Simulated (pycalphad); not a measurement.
**Phase fractions of Mg-18.83Zn-2.802Cu (wt.%)**

Source of the numbers: pycalphad with the COST 507 light-alloy database (1999); pressure 1 atm. The database dates from 1999; later assessments differ in places, in temperatures and in the compounds included. Phase fractions are per mole of atoms. Diffusion is slow at the low end, where real alloys seldom reach equilibrium.

| T (°C) | LIQUID | HCP_A3 | LAVES_C36 | MGZN |
|---|---|---|---|---|
| 577 | 1.000 | - | - | - |
| 552 | [?] | [?] | - | - |
| 527 | [?] | [?] | - | - |
| 502 | 0.520 | 0.480 | - | - |
| 477 | 0.443 | 0.557 | - | - |
| 452 | 0.386 | 0.614 | - | - |
| 427 | 0.342 | 0.658 | - | - |
| 402 | 0.151 | 0.793 | 0.056 | - |
| 377 | 0.036 | 0.872 | 0.092 | - |
| 352 | - | 0.889 | 0.094 | 0.017 |
| 327 | - | 0.880 | 0.083 | 0.037 |
| 302 | - | 0.872 | 0.073 | 0.055 |
| 277 | - | 0.865 | 0.065 | 0.071 |
| 252 | - | 0.858 | 0.057 | 0.085 |
| 227 | - | 0.853 | 0.050 | 0.098 |
| 202 | - | 0.847 | 0.044 | 0.109 |
| 177 | - | 0.843 | 0.038 | 0.119 |
| 152 | - | 0.839 | 0.034 | 0.127 |
| 127 | - | 0.836 | 0.030 | 0.135 |
| 102 | - | 0.833 | 0.026 | 0.141 |
| 77 | - | 0.830 | 0.023 | 0.147 |

Task: What belongs in the gaps?

Result: 
- 552, LIQUID: 0.792
- 552, HCP_A3: 0.208
- 527, LIQUID: 0.629
- 527, HCP_A3: 0.371

Database names, with the compositions (at.%) that they take in these runs: LAVES_C36: Zn 50-54 Mg 33 Cu 12-17; MGZN: Mg 48 Zn 46 Cu 6. HCP_A3 is hcp.
